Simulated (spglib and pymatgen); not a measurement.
# Sc$_{2}$S$_{3}$: one structure

Space group Fddd, origin choice 1 (No. 70); a = 7.424 Å, b = 10.428 Å, c = 22.147 Å, α = β = γ = 90.00°

```csv
atom,site,symmetry,x,y,z
Sc,16g,..2,0.0000,0.0000,0.4164
Sc,16g,..2,0.0000,0.0000,0.2478
S,16e,2..,0.2597,0.0000,0.0000
S,32h,1,0.0082,0.2454,0.5806
```

### Question
List the strongest reflections for Co Kα radiation (λ = 1.79026 Å).

### Answer
Simulated powder pattern, Co Kα, λ = 1.79026 Å (kinematic, ideal powder, no thermal factors, no anomalous dispersion; the 30 strongest lines at most, above 1 %, up to 2θ = 90°):

```tsv
2θ (°)	d (Å)	I/Imax (%)	hkl
17.65	5.834	46	(111)
18.61	5.537	7.4	(004)
21.88	4.717	8.6	(022)
29.01	3.573	11	(115)
29.47	3.520	2.8	(202)
33.38	3.117	6.4	(131)
37.24	2.803	3.7	(117)
39.42	2.654	2.0	(224)
40.00	2.617	100	(206)
40.16	2.607	50	(040)
40.83	2.566	3.0	(135)
43.92	2.394	1.8	(311)
44.61	2.359	1.4	(044)
50.07	2.115	4.4	(315)
52.00	2.042	2.3	(228)
53.19	2.000	3.0	(151)
55.70	1.916	2.1	(317)
55.89	1.910	2.7	(1 1 11)
57.67	1.856	16	(400)
57.98	1.847	62	(246)
58.03	1.846	15	(0 0 12)
58.40	1.835	2.1	(335)
58.61	1.829	1.8	(155)
63.71	1.696	1.4	(1 3 11)
72.60	1.512	15	(440)
72.92	1.506	15	(0 4 12)
73.25	1.500	1.6	(355)
75.22	1.467	1.3	(511)
86.31	1.309	9.6	(4 0 12)
86.74	1.303	4.9	(080)
```

The structure is the DFT-relaxed one (GGA, GGA+U or r2SCAN) of Materials Project entry mp-401. Worked out with spglib and pymatgen to 0.01 Å.
